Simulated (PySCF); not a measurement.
p-xylylene (C₈H₈), SMILES c1(=C)ccc(=C)cc1.

Geometry: PBE-D3(BJ)/def2-SVP.

Computed with PBE/def2-TZVP run with PySCF.

Gas-phase values at a fixed geometry.

Q: Estimate the frontier levels, gap, dipole moment. (The exact figures need the calculation; the answer reports its results.)

A: 
```yaml
highest_occupied_level: -5.07 eV
lowest_empty_level: -2.70 eV
orbital_gap: 2.37 eV
dipole_moment: 0.00 D
quadrupole, principal values (traceless, Buckingham form, about the centre of nuclear charge): -10.00, 4.09, 5.91 D·Å
```
